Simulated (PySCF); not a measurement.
Gas-phase reaction: AlCl₂F + HF → AlHCl₂ + 2 F

Energies from PySCF (xtb for GFN2), thermal terms from the rigid-rotor harmonic-oscillator model, ideal gas at 1 bar. † marks an energy on the PBE0/def2-TZVP geometry and frequencies; other levels use their own. 6-31G* has spherical d functions here. Open shells (unrestricted): F (multiplicity 2); the rest are closed-shell singlets. GFN2 has no spin-polarisation term. Spin-orbit splitting is ignored; it lowers the true energy and changes the entropy of F. AlHCl₂: computed as isolated molecules; such fragments, hydroxides, amides, oligomers or adducts are transient or little studied in the gas.

| level | ΔH°(298 K), kJ |
|---|---|
| GFN2-xTB | … |
| HF/6-31G* | 548 |
| M06-2X/def2-TZVP† | … |
| PBE/def2-SVP | 851 |
| PBE0/def2-QZVP† | … |
| r2SCAN/def2-TZVP† | 844 |

Problem. Complete the blanks.

Solution. 
- GFN2-xTB, ΔH°(298 K), kJ: 726
- M06-2X/def2-TZVP†, ΔH°(298 K), kJ: 852
- PBE0/def2-QZVP†, ΔH°(298 K), kJ: 839
